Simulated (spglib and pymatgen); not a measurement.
```cif
data_Ba4O20Sm8Zn4
_chemical_formula_sum 'Ba4 Sm8 Zn4 O20'
_space_group_name_H-M_alt 'Pnma'
_space_group_IT_number 62
_space_group_name_Hall '-P 2ac 2n'
_cell_length_a 12.67919
_cell_length_b 5.85959
_cell_length_c 7.29041
_cell_angle_alpha 90.000
_cell_angle_beta 90.000
_cell_angle_gamma 90.000
loop_
_atom_site_label
_atom_site_type_symbol
_atom_site_symmetry_multiplicity
_atom_site_Wyckoff_symbol
_atom_site_fract_x
_atom_site_fract_y
_atom_site_fract_z
_atom_site_occupancy
Ba1 Ba 4 c 0.09994 0.75000 0.07660 1
Sm1 Sm 4 c 0.07468 0.25000 0.39846 1
Sm2 Sm 4 c 0.29222 0.25000 0.11717 1
Zn1 Zn 4 c 0.14969 0.25000 0.80822 1
O1 O 4 c 0.09855 0.25000 0.06861 1
O2 O 8 d 0.22452 0.50348 0.35307 1
O3 O 8 d 0.06586 0.00503 0.66602 1
```

Problem. Which lines does a powder of this crystal give with Cu Kα radiation (λ = 1.54184 Å)?

Solution. Simulated powder pattern, Cu Kα, λ = 1.54184 Å (kinematic, ideal powder, no thermal factors, no anomalous dispersion; the 30 strongest lines at most, above 1 %, up to 2θ = 90°):

| 2θ (°) | I/Imax (%) | hkl |
|---|---|---|
| 19.44 | 7.0 | (011) |
| 25.42 | 6.8 | (102) |
| 28.78 | 100 | (311) |
| 29.71 | 83 | (112) |
| 30.51 | 54 | (020) |
| 30.76 | 22 | (401) |
| 32.10 | 13 | (410) |
| 32.18 | 6.6 | (212) |
| 34.44 | 11 | (411) |
| 35.96 | 17 | (312) |
| 37.55 | 7.9 | (501) |
| 39.72 | 13 | (203) |
| 40.12 | 8.6 | (122) |
| 40.17 | 8.1 | (013) |
| 40.82 | 7.2 | (113) |
| 41.99 | 6.5 | (420) |
| 43.87 | 34 | (421) |
| 45.13 | 14 | (322) |
| 47.12 | 14 | (403) |
| 50.05 | 8.2 | (004) |
| 50.90 | 12 | (223) |
| 52.02 | 6.7 | (701) |
| 53.16 | 18 | (331) |
| 53.73 | 16 | (132) |
| 57.18 | 17 | (423) |
| 59.09 | 12 | (712) |
| 60.71 | 7.6 | (414) |
| 63.51 | 10 | (040) |
| 70.14 | 11 | (315) |
| 86.40 | 6.8 | (335) |

Coordinates from mp-6452 of the Materials Project (computed, not measured). Worked out with spglib and pymatgen to 0.01 Å.
